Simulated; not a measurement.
## Stack of 2H-WS2 under 2H-WSSe, shifted by two thirds of the diagonal in a perpendicular field

Aim: how the stack of 2H-WS2 under 2H-WSSe, shifted by two thirds of the diagonal screens a field along its normal, and what the field does to its bands. A positive field points along +c.

Calculated with an electronic-structure code; plane-wave DFT, PBE-D3(BJ), built-in PAW.

This is a report of a sequence of runs, with most program output left out.

## Step 1: The starting structure

The cell holds 6 atoms: 3 S, 2 W and 1 Se. Cell: a = 3.215 Å, b = 3.215 Å, c = 51.230 Å, α = 90.0°, β = 90.0°, γ = 120.0°. Regions: layer 1: 2H-WS2, 3 atoms (2 S and 1 W); layer 2: 2H-WSSe, 3 atoms (1 Se, 1 W and 1 S). Vacuum lies along c.

## Step 2: Relaxation

The starting cell is a guess, so the in-plane lattice and the atoms are relaxed first, with the slab cut off from its images along the normal.

input.yaml

```yaml
crystal:
  lattice:
    - [3.215, 0.0, 0.0]
    - [-1.6075, 2.7842716732, 0.0]
    - [0.0, 0.0, 51.2304330413]
  atoms:
    - { symbol: S, position: [0.3333333333, 0.6666666667, 0.4011287584] }
    - { symbol: W, position: [0.0, 0.0, 0.4350501995] }
    - { symbol: S, position: [0.3333333333, 0.6666666667, 0.4689716406] }
    - { symbol: Se, position: [0.0, 0.0, 0.5285065659] }
    - { symbol: W, position: [0.6666666667, 0.3333333333, 0.5658031456] }
    - { symbol: S, position: [0.0, 0.0, 0.5988712416] }
  periodic: [true, true, false]
kpoints:
  mp_grid: { grid: [12, 12, 1] }
hamiltonian:
  xc: pbe
  dispersion: d3bj
scf:
  occupations: { method: fermi_dirac, width: 0.05 }
  convergence: { dr2_threshold: 1.0e-09 }
relax:
  f_tol: 0.004
  max_steps: 90
  cell: {}
output:
  write_potential: true
  write_density: true
  volumetric_format: npy
```

Started as:

```console
dft run input.yaml --threads 2 --pin off --max-ram 3072MiB --backend cpu --events-out ev --progress --plain --runs-dir out
```

Wall time 5.2 min (2 threads of Arm Neoverse N1, shared host); peak memory 0.84 GiB; 9.8 min of CPU time.

Relaxation path:

```
step  energy less that of the first step (eV)  largest force component (eV/Å)  volume (Å³)
   1                                   0.0000                          2.8072       458.59
   2                                  -0.9877                          1.0015       452.97
   3                                  -1.0353                          0.1451       449.51
   4                                  -1.0362                          0.0268       451.09
   5                                  -1.0373                          0.0277       451.21
   6                                  -1.0374                          0.0008       451.02
  7*                                  -1.0370                          0.0009       451.02
```

Relaxation steps marked * repeat the geometry before them on a plane-wave basis chosen anew for their cell, so energy and pressure can jump there.

Forces are held to the 6 operations that the run works with; a distortion that breaks them can't arise in this run.

```
cell as run  before  after  change
      a (Å)   3.215  3.188  -0.8 %
      b (Å)   3.215  3.188  -0.8 %
```

The atoms that moved most (Å, along periodic axes as changes of fractional coordinates times the final cell, across vacuum about the mean position):

| atom | dx | dy | dz | length |
| --- | --- | --- | --- | --- |
| S1 | 0.000 | 0.000 | 0.359 | 0.359 |
| S6 | 0.000 | 0.000 | -0.340 | 0.340 |
| W5 | 0.000 | 0.000 | -0.200 | 0.200 |
| W2 | 0.000 | 0.000 | 0.186 | 0.186 |
| Se4 | 0.000 | 0.000 | -0.017 | 0.017 |
| S3 | 0.000 | 0.000 | 0.012 | 0.012 |

The relaxed structure:

```cif
data_structure
_symmetry_space_group_name_H-M 'P 1'
_symmetry_Int_Tables_number 1
_cell_length_a 3.1884
_cell_length_b 3.1884
_cell_length_c 51.2304
_cell_angle_alpha 90.000
_cell_angle_beta 90.000
_cell_angle_gamma 120.000
_cell_volume 451.02
loop_
_atom_site_label
_atom_site_type_symbol
_atom_site_fract_x
_atom_site_fract_y
_atom_site_fract_z
_atom_site_occupancy
S1 S 0.33333 0.66667 0.40813 1
W2 W 0.00000 0.00000 0.43869 1
S3 S 0.33333 0.66667 0.46921 1
Se4 Se 0.00000 0.00000 0.52817 1
W5 W 0.66667 0.33333 0.56189 1
S6 S 0.00000 0.00000 0.59224 1
```

The lattice constant a goes from 3.215 to 3.188 Å.

## Step 3: Single point, field 0, start network

A sawtooth potential applies the field, turning back in the middle of the vacuum. With the dipole correction the typed value is the field outside the slab. The induced dipole is small, so the SCF threshold is tight.

The cell differs from the one that the last finished run ended in (c 51.230 → 27.432 Å).

input.yaml

```yaml
crystal:
  lattice:
    - [3.1883850363, 0.0, 0.0]
    - [-1.5941925182, 2.7612224385, 0.0]
    - [0.0, 0.0, 27.431913297]
  atoms:
    - { symbol: S, position: [0.3333333333, 0.6666666667, 0.3280850265] }
    - { symbol: W, position: [0.0, 0.0, 0.3851432633] }
    - { symbol: S, position: [0.3333333333, 0.6666666667, 0.4421443591] }
    - { symbol: Se, position: [0.0, 0.0, 0.5522616283] }
    - { symbol: W, position: [0.6666666667, 0.3333333333, 0.6152333844] }
    - { symbol: S, position: [0.0, 0.0, 0.6719149735] }
kpoints:
  mp_grid: { grid: [18, 18, 1] }
  band_path:
    path: [[0, 0, 0], [0.5, 0, 0], [0.33333333, 0.33333333, 0], [0, 0, 0]]
    npoints: 16
hamiltonian:
  xc: pbe
  dispersion: d3bj
scf:
  occupations: { method: fermi_dirac, width: 0.02585 }
  convergence: { dr2_threshold: 1.0e-10 }
efield:
  axis: 3
  dipole_correction: true
  ramp_position: 0.97
  ramp_width: 0.06
  amplitude: 0
output:
  dos: { projected: true, e_range: [-6, 5] }
  write_potential: true
  write_density: true
  volumetric_format: npy
  elf: true
```

Wall time 65 s (2 threads); peak memory 0.68 GiB; 2 min of CPU time.

Numbers from this step:

| Item | Value |
| --- | --- |
| gap on the k-mesh | 1.062 eV |
| dipole along the normal | -0.03488 e·Å |
| gap along the path | 1.062 eV |
| smallest direct gap along the path | 1.062 eV |
| step between the vacuum levels | 0.7169 eV |
| ionisation energy, upper face | 5.727 eV |
| electron affinity, upper face | 4.665 eV |
| ionisation energy, lower face | 5.010 eV |
| gap, the smaller of path and mesh | 1.062 eV |

Running mean over a fixed 2.7 Å (it still follows the layers) of the planar mean; the ramp of the sawtooth is left out. Table of electron's electrostatic potential energy less the Fermi level by z:

| z (Å) | electron's electrostatic potential energy less the Fermi level (eV) |
| --- | --- |
| 3.5 | 4.48 |
| 4.0 | 4.48 |
| 4.5 | 4.48 |
| 5.0 | 4.47 |
| 5.5 | 4.47 |
| 6.0 | 4.44 |
| 6.5 | 4.31 |
| 7.0 | 3.69 |
| 7.5 | 1.73 |
| 8.0 | -0.757 |
| 8.5 | -3.12 |
| 9.0 | -6.38 |
| 9.5 | -10.2 |
| 10.0 | -12.0 |
| 10.5 | -11.9 |
| 11.0 | -12.0 |
| 11.5 | -11.0 |
| 12.0 | -7.48 |
| 12.5 | -3.99 |
| 13.0 | -2.08 |
| 13.5 | -1.13 |
| 14.0 | -0.825 |
| 14.5 | -1.87 |
| 15.0 | -3.90 |
| 15.5 | -7.30 |
| 16.0 | -9.97 |
| 16.5 | -10.6 |
| 17.0 | -11.0 |
| 17.5 | -11.1 |
| 18.0 | -9.09 |
| 18.5 | -5.19 |
| 19.0 | -2.07 |
| 19.5 | 0.302 |
| 20.0 | 2.78 |
| 20.5 | 4.54 |
| 21.0 | 5.06 |
| 21.5 | 5.16 |
| 22.0 | 5.19 |
| 22.5 | 5.19 |
| 23.0 | 5.19 |
| 23.5 | 5.19 |
| 24.0 | 5.19 |

The density of states has structure finer than the step of the table below, so its rows give means over 0.2 eV, whole bins alone (the curve runs from -6 to 2.16 eV). Peaks (eV: height): -5.72: 10.5, -4.87: 18.1, -4.65: 13.8, -3.44: 8.88, -2.99: 8.61, 1.31: 10.2, 1.50: 8.68.

The density of states by energy, zero at the Fermi level of the run, which the smearing sets inside the gap; means over each step:

energy (eV), density of states (states/eV a cell) and a bar:
```
     -5.8        5.1 ####################
     -5.6        5.4 #####################
     -5.4        2.8 ###########
     -5.2        2.4 #########
     -5.0        4.8 ###################
     -4.8        5.6 ######################
     -4.6        7.6 ##############################
     -4.4        2.9 ############
     -4.2        3.2 #############
     -4.0        6.0 #######################
     -3.8        4.5 ##################
     -3.6        4.7 ##################
     -3.4        6.4 #########################
     -3.2        4.5 ##################
     -3.0        5.4 #####################
     -2.8        4.4 #################
     -2.6        4.9 ###################
     -2.4        4.3 #################
     -2.2        5.0 ####################
     -2.0        5.2 ####################
     -1.8        4.0 ################
     -1.6        2.0 ########
     -1.4        3.0 ############
     -1.2        4.2 ################
     -1.0        2.0 ########
     -0.8        1.3 #####
     -0.6        0.6 ##
     -0.4        0.0 
     -0.2        0.0 
      0.0        0.0 
      0.2        0.0 
      0.4        0.0 
      0.6        0.2 #
      0.8        1.8 #######
      1.0        3.3 #############
      1.2        3.0 ############
      1.4        6.4 #########################
      1.6        6.2 #########################
      1.8        6.3 #########################
      2.0        4.7 ##################
```

Projected DOS per atom over height of the atomic layer and energy from the Fermi level. Layers: S W S Se W S from below.

Ten even steps from '_' (0.00 states/eV) to '@' (2.71 states/eV), each cell a mean:
```
..**..::**..
::@@::..==__
::%%..__..__
..==..______
____________
____________
____________
________..__
______..==..
__..__::++::
__--__::::..
..**..----::
::....==::--
--..----::--
==::==..::::
==----..--::
::::::----==
..::::......
======::--==
::::::::::::
::::::......
------::::--
```
Columns: height of the atomic layer (Å) from 9 to 18.4 (not evenly spaced); rows upwards: energy from the Fermi level (eV) from -5.96 to 2.14.

The electronic bands at the labelled points (eV, zero at the Fermi level of the run, which the smearing sets inside the gap):

| point | band 28 | band 29 | band 30 | band 31 | band 32 | band 33 | band 34 | band 35 |
| --- | --- | --- | --- | --- | --- | --- | --- | --- |
| Γ | -1.68 | -1.68 | -1.19 | -0.57 | 1.60 | 1.60 | 1.77 | 1.77 |
| halfway | -2.26 | -2.06 | -2.01 | -1.45 | 1.02 | 1.27 | 1.62 | 2.04 |
| M | -2.57 | -2.18 | -1.51 | -1.42 | 1.57 | 1.98 | 2.34 | 2.56 |
| halfway | -3.23 | -2.79 | -1.71 | -0.89 | 1.24 | 1.95 | 2.26 | 2.51 |
| K | -3.64 | -2.99 | -1.27 | -0.53 | 0.53 | 1.41 | 2.04 | 2.30 |
| halfway | -2.57 | -2.13 | -1.96 | -1.26 | 0.71 | 1.27 | 1.59 | 1.76 |
| Γ | -1.68 | -1.68 | -1.19 | -0.57 | 1.60 | 1.60 | 1.77 | 1.77 |

Electrostatic potential energy in the ca plane at fractional y = 1.000, with atoms of W and Se and S within 0.2 Å of it. With pseudopotentials it is smooth inside the atoms' cores, unlike the true potential.

Values in eV, 5 rows by 16 columns, each cell a mean:
```
  8   8   8   8   8   8   7   2 -31 -33   2   6  -2 -12  -8   1
  8   8   8   8   8   8   5   0  -7  -7   0   5   5  -4  -2  -6
  8   8   8   8   8   8   5  -3   1   1  -3   4   6   4  -3 -12
  8   8   8   8   8   8   6   1 -15 -15   1   6   3 -11  -3  -3
  8   8   8   8   8   8   7   2 -35 -36   1   6  -4  -8  -8   1
```
Columns run along c (16.0 Å, from fractional 0.06 to 0.65 of the cell; values clipped at the 3rd and 97th percentile), rows up along a (3.2 Å). Atoms in or near the plane, at fractional coordinates: W at (0.39, 0.00), Se at (0.55, 0.00).

Valence density in the ca plane at fractional y = 1.000, with atoms of W and Se and S within 0.2 Å of it. It is the smooth field of the valence electrons, not physical close to the nuclei.

Ten steps, logarithmic in the rise over the least value, from '0' (0 e/Å³) to '9' (31 e/Å³), each cell a mean:
```
00000000001256653100000126884211123223200000
00000000011134432110000013432211122322100000
00000000111111111111000001111112111111000000
00000001122111111221100000011122211100000000
00000000122111111221100000111122211110000000
00000000111123321111000012222111112221000000
00000000011245542110000124653211123332100000
00000000001356553100000137995211123123200000
```
Columns run along c (16.0 Å, from fractional 0.21 to 0.79 of the cell), rows up along a (3.2 Å). Atoms in or near the plane, at fractional coordinates: W at (0.39, 0.00), Se at (0.55, 0.00), S at (0.67, 0.00).

ELF in the ca plane at fractional y = 1.000, with atoms of W and Se and S within 0.2 Å of it. It is the smooth field of the valence electrons, not physical close to the nuclei.

Ten even steps from '0' (0.00) to '9' (0.87), each cell a mean:
```
00000000000000000001224746732210069963675236
00000000000000000124543476335531038998874225
00000000000000012577875222368874103677652222
00000000000000024788887433578887200122211331
00000000000000014688886323478886101344432332
00000000000000001356763243246652016888863223
00000000000000000012333677523310059986775226
00000000000000000001225714732100179951475236
```
Columns run along c (16.0 Å, from fractional 0.06 to 0.65 of the cell), rows up along a (3.2 Å). Atoms in or near the plane, at fractional coordinates: W at (0.39, 0.00), Se at (0.55, 0.00).

The gap is 1.06 eV, with the valence edge 5.73 eV and the conduction edge 4.67 eV under the upper vacuum level. Spin-orbit coupling, left out in this run, matters for the bands of elements this heavy.

## Step 4: Single point, field 0.1 V/Å

Changes to input.yaml since step 3:

```diff
@@ -26,7 +26,6 @@
   dipole_correction: true
-  ramp_position: 0.97
-  ramp_width: 0.06
-  amplitude: 0
+  ramp_position: 0.9544
+  ramp_width: 0.0911
+  amplitude: 0.1
 output:
-  dos: { projected: true, e_range: [-6, 5] }
   write_potential: true
@@ -34,2 +33 @@
   volumetric_format: npy
-  elf: true
```

Elapsed: 71 s, on 2 threads; peak memory 0.66 GiB.

The dipole is 0.0163 e·Å, 0.0512 e·Å from its value without field, and the gap 0.975 eV.

## Step 5: Single point, field -0.1 V/Å

Changes to input.yaml since step 4:

```diff
@@ -28,3 +28,3 @@
   ramp_width: 0.0911
-  amplitude: 0.1
+  amplitude: -0.1
 output:
```

It took 71 s on 2 threads; peak memory 0.67 GiB; 2.2 min of CPU time.

The dipole is -0.0860 e·Å, -0.0512 e·Å from its value without field, and the gap 1.148 eV.

## Step 6: Response, atoms held

This step: plane-wave DFT, PBE-D3(BJ), built-in PAW; response to a field along the normal, atoms held.

The dipoles give the slope, and the difference of two potentials shows where the field is screened.

This step gave:

* equivalent conductor thickness p/(ε₀AE): 10.52 Å
* distance between the outer atoms: 9.432 Å

Table of dipole of the cell by applied field:

```
applied field (V/Å)  dipole of the cell (e·Å)
            -0.1000                   -0.0860
             0.0000                   -0.0349
             0.1000                    0.0163
```

Local field over the applied field, running mean. From the potentials at -0.1 and 0.1 V/Å; running mean over 2.8 Å. Local field over applied field against z:

z (Å), local field over applied field and a bar:
```
      4.5      0.999 ##############################
      5.0      0.996 ##############################
      5.5      0.988 ##############################
      6.0      0.965 #############################
      6.5      0.910 ###########################
      7.0      0.803 ########################
      7.5      0.657 ###################
      8.0      0.496 ##############
      8.5      0.334 #########
      9.0      0.198 #####
      9.5      0.106 ##
     10.0      0.060 #
     10.5      0.043 
     11.0      0.050 
     11.5      0.077 #
     12.0      0.129 ###
     12.5      0.195 #####
     13.0      0.245 ######
     13.5      0.262 #######
     14.0      0.252 #######
     14.5      0.209 #####
     15.0      0.142 ###
     15.5      0.083 #
     16.0      0.051 
     16.5      0.038 
     17.0      0.041 
     17.5      0.065 #
     18.0      0.114 ##
     18.5      0.214 #####
     19.0      0.355 ##########
     19.5      0.518 ###############
     20.0      0.678 ####################
     20.5      0.820 ########################
     21.0      0.920 ############################
     21.5      0.969 #############################
     22.0      0.989 ##############################
     22.5      0.996 ##############################
     23.0      0.999 ##############################
```

The induced electron density oscillates, so the rows of the table below give means over windows of 3.14 Å about each position, cut where the curve ends. Its maxima inside the range that stand out by 2 % of the span (Å: e/Å³ per V/Å): 8.0: 0.00363, 9.1: 0.00109, 11.1: 3.6e-4, 14.1: 0.00212, 17.6: 4.2e-4, 18.6: -8.8e-4. Its minima: 8.9: 8.8e-4, 10.0: -5.4e-4, 12.9: -0.00216, 16.1: -6.8e-4, 18.3: -0.00103, 19.4: -0.00363.

Electrons, planar mean, per unit field. The induced electron density by z; means over each step:

```csv
z (Å),induced electron density (e/Å³ per V/Å)
5.57,2.1e-4
8.71,0.00144
11.85,-6.3e-4
14.99,6.4e-4
18.13,-0.00104
21.27,-6.1e-4
```

The smaller of the gaps on the path and on the k-mesh, counted as 0 under 0.03 eV. Table of gap by applied field:

```csv
applied field (V/Å),gap (eV)
-0.1000,1.15
0.0000,1.06
0.1000,0.976
```

By hand: between -0.1 and 0.1 V/Å the dipole changes by 0.1024 e·Å, a slope of 0.5118 e·Å²/V. A perfect conductor of thickness t has p = ε₀AEt, so t = 180.95 × 0.5118 / 8.804 = 10.52 Å (e/ε₀ = 180.95 V·Å, A in Å²).

The induced dipole is that of a conductor 10.52 Å thick.

## Step 7: Outcome

```json
{
  "gap without field": "1.06 eV",
  "ionisation energy, upper face": "5.73 eV",
  "electron affinity, upper face": "4.67 eV",
  "step between the vacuum levels": "0.717 eV",
  "equivalent conductor thickness, atoms held": "10.5 Å"
}
```

What this shows: The induced dipole equals that of a perfect conductor 10.52 Å thick, while the outer atoms lie 9.43 Å apart; an out-of-plane ε follows only once a thickness t is chosen, by 1 − 1/ε = 10.52 Å / t. The two faces differ: the vacuum level above lies 0.72 eV higher than the one below. The gap goes from 1.06 eV to 1.15 eV at -0.1 V/Å. With the field reversed the gap is 0.98 eV at 0.1 V/Å. Semilocal functionals give gaps that are too small, and excitons are not included. Spin-orbit coupling is left out, which matters for the bands of elements this heavy.

[Logs are printed without paths, hosts, clocks, repeated set-up lines and the standing remarks that a program may print on its own settings, such as how far it seeks lower states.]

[Hosts, paths, dates, database ids (printed as entryN), source tags and the programs' standing remarks are cut or masked in the printed files.]

[Maps of the electrostatic potential energy from the program leave out the sawtooth potential of an applied field or a dipole correction, so their vacuum need not be flat; planar profiles and work functions include it.]

[The density of states shown here was stored with 400 of the rows of the run's finer table, so its peaks can read low, often by over a quarter, or be missed, and its means over a window can be off by a tenth or more.]
